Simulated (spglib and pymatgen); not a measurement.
```cif
data_Cr4Nd4O20Ti4
_chemical_formula_sum 'Nd4 Ti4 Cr4 O20'
_space_group_name_H-M_alt 'Pbam'
_space_group_IT_number 55
_space_group_name_Hall '-P 2 2ab'
_cell_length_a 7.46443
_cell_length_b 8.85482
_cell_length_c 5.93943
_cell_angle_alpha 90.000
_cell_angle_beta 90.000
_cell_angle_gamma 90.000
loop_
_atom_site_label
_atom_site_type_symbol
_atom_site_symmetry_multiplicity
_atom_site_Wyckoff_symbol
_atom_site_fract_x
_atom_site_fract_y
_atom_site_fract_z
_atom_site_occupancy
Nd1 Nd 4 g 0.13361 0.17075 0.00000 1
Ti1 Ti 4 f 0.00000 0.50000 0.25200 1
Cr1 Cr 4 h 0.40034 0.35473 0.50000 1
O1 O 8 i 0.39421 0.20383 0.24766 1
O2 O 4 g 0.16126 0.44562 0.00000 1
O3 O 4 h 0.15653 0.42863 0.50000 1
O4 O 4 e 0.00000 0.00000 0.27548 1
```

Task: Compute the powder pattern for Mo Kα radiation (λ = 0.71073 Å).

Result: Simulated powder pattern, Mo Kα, λ = 0.71073 Å (kinematic, ideal powder, no thermal factors, no anomalous dispersion; the 30 strongest lines at most, above 1 %, up to 2θ = 45°):

```tsv
2θ (°)	I/Imax (%)	hkl
6.86	32	(001)
10.71	8.0	(120)
11.49	12	(021)
11.86	10	(210)
12.73	67	(121)
13.71	100	(211)
13.75	16	(002)
14.88	35	(130)
15.50	25	(112)
16.40	8.4	(131)
16.57	12	(022)
18.19	29	(212)
19.28	12	(140)
20.09	20	(321)
20.31	22	(132)
20.48	17	(141)
21.96	7.4	(400)
22.62	11	(331)
23.10	14	(042)
23.34	13	(123)
23.85	9.9	(420)
23.91	22	(213)
25.63	22	(332)
25.99	18	(402)
26.60	15	(251)
27.69	12	(004)
31.58	8.6	(134)
33.19	7.5	(253)
34.00	7.3	(532)
38.48	7.8	(462)
```

Structure: Materials Project mp-1199036, relaxed with DFT. Analysis: spglib and pymatgen, 0.01 Å.
